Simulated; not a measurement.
One thermal frame of MgSe (rock salt), cell Mg32Se32, begun in the crystal structure [in the run: it stayed crystalline; mean temperature 1232 K (target 1170 K); density 3.72 g/cm³, volume +13 % from the start crystal's], 1170 K, computed (plane waves, PAW) at several levels on the same positions and k-sampling (Γ only); no spin polarisation or spin-orbit coupling.

The frame comes from MD with PBE, large-core Se. The base level is PBE, large-core Se (cutoff 420 eV), whose static pressure on this k-sampling is -0.5 GPa. On the run's last frame a denser k-mesh moved the forces by 0.032 eV/Å rms, the static pressure by -0.20 GPa and the free energy by -20 meV/atom, which is about how far such values are converged. That check is the base level's. Differences between levels on one k-sampling err less than the absolute values. Cutoffs of the other levels: 500 eV for r2SCAN, the files' default (420 eV for most) otherwise. Volume per atom 23.07 Å³.

```
level               static pressure less the base's (GPa)  rms force change from the base (eV/Å)  gap at the supercell's Γ (eV)            cost
------------------  -------------------------------------  -------------------------------------  -----------------------------  --------------
PBE, large-core Se                                      0                                      0                           1.23          (base)
r2SCAN                                                  ?                                      ?                           1.88  (not compared)
```

**Question.** Fill in the missing entries.

**Answer.** 
- r2SCAN, static pressure less the base's (GPa): -1.2
- r2SCAN, rms force change from the base (eV/Å): 0.06

The program is a code for electronic structure.
